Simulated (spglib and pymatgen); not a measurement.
Input:

```cif
data_Fe2I8K4
_chemical_formula_sum 'K4 Fe2 I8'
_space_group_name_H-M_alt 'P 1'
_space_group_IT_number 1
_cell_length_a 7.78895
_cell_length_b 8.24886
_cell_length_c 9.64617
_cell_angle_alpha 90.000
_cell_angle_beta 108.237
_cell_angle_gamma 90.000
loop_
_space_group_symop_operation_xyz
  'x, y, z'
loop_
_atom_site_label
_atom_site_type_symbol
_atom_site_fract_x
_atom_site_fract_y
_atom_site_fract_z
_atom_site_occupancy
K1 K 0.21243 0.75000 0.55137 1
K2 K 0.78757 0.25000 0.44863 1
K3 K 0.24764 0.75000 0.06399 1
K4 K 0.75236 0.25000 0.93601 1
Fe1 Fe 0.76634 0.75000 0.69687 1
Fe2 Fe 0.23366 0.25000 0.30313 1
I1 I 0.59506 0.75000 0.41718 1
I2 I 0.40494 0.25000 0.58282 1
I3 I 0.00523 0.00071 0.24315 1
I4 I 0.99477 0.99929 0.75685 1
I5 I 0.99477 0.50071 0.75685 1
I6 I 0.00523 0.49929 0.24315 1
I7 I 0.58204 0.75000 0.88146 1
I8 I 0.41796 0.25000 0.11854 1
```

Q: Reduce this cell to its standard setting and name the space group.

A: Monoclinic, point group 2/m, Pearson symbol mP14; the primitive cell holds 14 atoms. Sites, in one of the equivalent choices of origin:

Space group P2₁/m (No. 11); a = 7.7889 Å, b = 8.2489 Å, c = 9.6462 Å, α = γ = 90.00°, β = 108.24°

```
atom  site  symmetry       x       y       z
----  ----  --------  ------  ------  ------
K       2e         m  0.7876  0.2500  0.4486
K       2e         m  0.2476  0.7500  0.0640
Fe      2e         m  0.2337  0.2500  0.3031
I       2e         m  0.4049  0.2500  0.5828
I       4f         1  0.0052  0.0007  0.2432
I       2e         m  0.4180  0.2500  0.1185
```

The structure is the DFT-relaxed one (GGA, GGA+U or r2SCAN) of Materials Project entry mp-1211993. Analysis: spglib and pymatgen, 0.01 Å.
